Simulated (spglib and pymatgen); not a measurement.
ZrGa2Co: one structure

A powder of ZrGa2Co is tetragonal.

Simulated powder pattern, Mo Kα, λ = 0.71073 Å (kinematic, ideal powder, no thermal factors, no anomalous dispersion; the 18 strongest lines at most, above 1 %, up to 2θ = 45°):

```
2θ (°)  I/Imax (%)
------  ----------
16.61           64
17.26           88
17.32          100
17.89           27
18.01           40
18.77           25
19.21           55
19.92           50
20.33           33
20.59           34
21.30           16
23.83           11
30.25           15
30.92           18
31.09           20
32.54           26
33.51           11
35.05           13
```

**Question.** Index the lines and give the lattice centring and cell parameters.

**Answer.** Centring I, a = b = 12.3275 Å, c = 8.1695 Å, α = β = γ = 90.00°. Lines: 16.61° (402), 17.26° (332), 17.32° (431)+(501), 17.89° (422), 18.01° (303), 18.77° (440), 19.21° (323), 19.92° (600), 20.33° (413), 20.59° (114), 21.30° (442), 23.83° (701), 30.25° (435)+(505), 30.92° (743)+(813), 31.09° (714)+(554), 32.54° (734), 33.51° (336)+(860), 35.05° (10 0 2)+(862). The structure behind the pattern has space group I4mm (No. 107); the lines alone need not fix it.

The structure is the DFT-relaxed one (GGA, GGA+U or r2SCAN) of Materials Project entry mp-1201034. Analysis: spglib and pymatgen, 0.01 Å.
